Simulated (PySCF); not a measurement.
GeHF2Br, SMILES [F][GeH]([F])[Br].

Coordinates come from a B3LYP-D3(BJ)/def2-SVP optimisation. This is a generated structure with no PubChem entry under its InChIKey; it may be hypothetical.

Computed with PBE/def2-TZVPD (PySCF).

Symmetry labels are those of the subgroup Cs that the program uses (full group Cs).

Computed valence orbital energies around the gap with their symmetry:
| orbital | symmetry | energy (eV) |
|---|---|---|
| HOMO−7 | A' | -11.46 |
| HOMO−6 | A' | -11.09 |
| HOMO−5 | A" | -10.03 |
| HOMO−4 | A' | -10.00 |
| HOMO−3 | A" | -9.83 |
| HOMO−2 | A' | -9.12 |
| HOMO−1 | A" | -8.01 |
| HOMO | A' | -7.98 |
| LUMO | A' | -2.45 |
| LUMO+1 | A" | -1.12 |
| LUMO+2 | A' | -0.87 |
| LUMO+3 | A' | -0.20 |
